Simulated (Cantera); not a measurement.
What does this Cantera script print?

```python
import numpy as np
import cantera as ct

gas_names = """
    LiF NO2 O NF3 N2O O3 NO F2 N2 N
""".split()
cond_names = """
    Li(cr) Li(L) LiF(s) LiF(L) Li3N(s) Li2O(s) Li2O(L)
""".split()


# ... load() reads the species with a 1 bar reference pressure and builds the phases ...
species = {s.name: s for s in load("nasa_gas.yaml", gas_names) + load("nasa_condensed.yaml", cond_names)}
# Each term lists the table entries of one substance; the one whose range holds T is used.
reactions = {
    '3 LiF(g) + NO2(g) = 3 Li + 2 O(g) + NF3(g)':
        [(-3, ['LiF']), (-1, ['NO2']), (3, ['Li(cr)', 'Li(L)']), (2, ['O']), (1, ['NF3'])],
    '3 N2O(g) + 9 LiF = O3(g) + 3 NF3(g) + 3 Li3N':
        [(-3, ['N2O']), (-9, ['LiF(s)', 'LiF(L)']), (1, ['O3']), (3, ['NF3']), (3, ['Li3N(s)'])],
    '4 LiF + 2 NO(g) = 2 F2(g) + N2(g) + 2 Li2O':
        [(-4, ['LiF(s)', 'LiF(L)']), (-2, ['NO']), (2, ['F2']), (1, ['N2']), (2, ['Li2O(s)', 'Li2O(L)'])],
    '2 N(g) + 3 Li2O = 2 Li3N + 3 O(g)':
        [(-2, ['N']), (-3, ['Li2O(s)', 'Li2O(L)']), (2, ['Li3N(s)']), (3, ['O'])],
}


def pick(names, T):
    return next(species[n] for n in names if species[n].thermo.min_temp <= T <= species[n].thermo.max_temp)


results = []
for label, terms in reactions.items():
    print(label)
    print("     T/K   dH/kJ  dS/(J/K)   dG/kJ   log10 K")
    for T in [375, 425, 475, 525, 575, 625, 675, 725, 775]:
        used = [(nu, pick(names, T)) for nu, names in terms]
        dH = sum(nu * s.thermo.h(T) for nu, s in used) / 1e6
        dS = sum(nu * s.thermo.s(T) for nu, s in used) / 1e3
        dG = dH - T * dS / 1e3
        logK = -dG * 1e6 / (ct.gas_constant * T * np.log(10))
        results.append((label, T, dH, dS, dG, logK, [s.name for _, s in used]))
        print(f"{T:8g} {dH:8.1f} {dS:8.1f} {dG:8.1f} {logK:8.2f}")
```

It prints:

```
3 LiF(g) + NO2(g) = 3 Li + 2 O(g) + NF3(g)
     T/K   dH/kJ  dS/(J/K)   dG/kJ   log10 K
     375   1358.2   -160.7   1418.5  -197.58
     425   1360.6   -154.7   1426.3  -175.30
     475   1372.3   -128.9   1433.5  -157.64
     525   1375.0   -123.4   1439.8  -143.25
     575   1377.7   -118.6   1445.9  -131.34
     625   1380.2   -114.3   1451.7  -121.32
     675   1382.8   -110.5   1457.3  -112.77
     725   1385.2   -106.9   1462.7  -105.39
     775   1387.6   -103.7   1468.0   -98.94
3 N2O(g) + 9 LiF = O3(g) + 3 NF3(g) + 3 Li3N
     T/K   dH/kJ  dS/(J/K)   dG/kJ   log10 K
     375   4555.8    213.6   4475.7  -623.42
     425   4553.1    206.9   4465.2  -548.79
     475   4550.8    201.7   4455.0  -489.90
     525   4548.9    197.8   4445.0  -442.25
     575   4547.3    195.0   4435.2  -402.90
     625   4546.1    192.9   4425.5  -369.86
     675   4545.2    191.6   4415.9  -341.72
     725   4544.7    190.8   4406.3  -317.46
     775   4544.4    190.5   4396.8  -296.34
4 LiF + 2 NO(g) = 2 F2(g) + N2(g) + 2 Li2O
     T/K   dH/kJ  dS/(J/K)   dG/kJ   log10 K
     375   1085.8    102.9   1047.2  -145.87
     425   1084.7    100.0   1042.2  -128.09
     475   1083.6     97.6   1037.2  -114.06
     525   1082.5     95.5   1032.4  -102.72
     575   1081.5     93.6   1027.7   -93.36
     625   1080.5     91.8   1023.1   -85.50
     675   1079.4     90.2   1018.5   -78.81
     725   1078.3     88.7   1014.0   -73.06
     775   1077.2     87.2   1009.6   -68.05
2 N(g) + 3 Li2O = 2 Li3N + 3 O(g)
     T/K   dH/kJ  dS/(J/K)   dG/kJ   log10 K
     375   1269.9    190.1   1198.6  -166.95
     425   1270.2    190.9   1189.0  -146.13
     475   1270.5    191.6   1179.5  -129.70
     525   1270.8    192.3   1169.9  -116.39
     575   1271.3    193.2   1160.2  -105.40
     625   1272.0    194.3   1150.5   -96.16
     675   1272.8    195.5   1140.8   -88.28
     725   1273.8    197.0   1131.0   -81.48
     775   1275.0    198.6   1121.1   -75.56
```

Standard-state values (1 bar) from the NASA 1993 polynomials, evaluated with Cantera. Condensed species are held in their standard states even where they would react or evaporate.
